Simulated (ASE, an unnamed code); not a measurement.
composition TiAl, cell Ti24Al24, first heated far above this temperature, then brought to it, at a temperature that wasn't checked against the liquidus, so perhaps supercooled [in the run: it was liquid; mean temperature 1866 K (target 1870 K); density 3.33 g/cm³, volume +10 % from the start cell's], 1870 K. 24 frames were taken from MD with PBE (unnamed code) and computed both with PBE and with the machine-learned potential CHGNet 0.3.0 (ASE).

| Item | Value |
|---|---|
| plane-wave cutoff | 420 eV |
| k-points | one point, (1/4, 1/4, 1/4) |
| Fermi-Dirac width | 0.161 eV |
| spin | not polarised; no spin-orbit coupling |

The cell was prepared with CHGNet: 80 FIRE steps from the random lattice; melt: 1200 steps of 1.5 fs, 2941 K, NVT (Langevin); cool: 300 steps of 1.5 fs, 2941 to 1989 K, NVT (Langevin); cool: 600 steps of 2.0 fs, 1989 to 1870 K, Langevin with a Berendsen-type barostat every 10 steps; settle: 1200 steps of 2.0 fs, 1870 K, Langevin with a Berendsen-type barostat every 10 steps; hold: 300 steps, 1870 K, NVT (Langevin) at the mean cell. DFT then ran 330 Langevin steps, with the cell rescaled towards the target pressure between stages. The atoms began on random sites, so units and networks may differ from a laboratory melt's. Atoms moved only 2.5 Å² (mean square) in the hot stage, so mixing may be incomplete. On the run's last frame a denser k-mesh moved the forces by 0.034 eV/Å rms, the static pressure by 0.00 GPa and the free energy by -2 meV/atom, which is about how far such values are converged. Warnings of the run: stress scf threshold loose, symmetry auto disabled.

**Question.** Is the potential accurate for this state? Give its errors.

**Answer.** 
```yaml
rms force component in DFT: 0.98 eV/Å
rms force difference, CHGNet less DFT: 0.294 eV/Å
relative_force_difference: 30 %
slope of CHGNet against DFT forces: 1.01
rms_difference_of_relative_energies: 9.6 meV/atom
spread of DFT energies over the frames: 19.1 meV/atom
static pressure, CHGNet less DFT: +0.21 GPa
force_difference_by_element: Al 0.209, Ti 0.360 eV/Å
```
Forces are off by 30 % of their rms size. The potential was trained on another code's PBE and PBE+U relaxation paths of database crystals (MPtrj), so part of the difference is that of settings: a denser k-mesh moves the DFT forces of one frame by 0.034 eV/Å rms and its pressure by 0.00 GPa.
